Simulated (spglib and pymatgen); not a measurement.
Consider the following.

```
CsTmO2
1.0
    3.47226     0.00000     0.00000
   -1.73613     3.00707     0.00000
    0.00000     0.00000    13.61188
Cs Tm O
2 2 4
Direct
  0.33333   0.66667   0.75000
  0.66667   0.33333   0.25000
  0.00000   0.00000   0.00000
  0.00000   0.00000   0.50000
  0.33333   0.66667   0.41913
  0.66667   0.33333   0.58087
  0.66667   0.33333   0.91913
  0.33333   0.66667   0.08087
```

Q: Determine the space group and list the independent atoms.

A: Hexagonal, point group 6/mmm, Pearson symbol hP8; the primitive cell holds 8 atoms. Sites, in one of the equivalent choices of origin:

Space group P6₃/mmc (No. 194); a = 3.472 Å, b = 3.472 Å, c = 13.612 Å, α = 90.00°, β = 90.00°, γ = 120.00°

```json
[
 {"atom": "Cs", "site": "2d", "symmetry": "-6m2", "x": "0.6667", "y": "0.3333", "z": "0.2500"},
 {"atom": "Tm", "site": "2a", "symmetry": "-3m.", "x": "0.0000", "y": "0.0000", "z": "0.0000"},
 {"atom": "O", "site": "4f", "symmetry": "3m.", "x": "0.3333", "y": "0.6667", "z": "0.0809"}
]
```

Structure: Materials Project mp-753799, relaxed with DFT. Analysis: spglib and pymatgen, 0.01 Å.
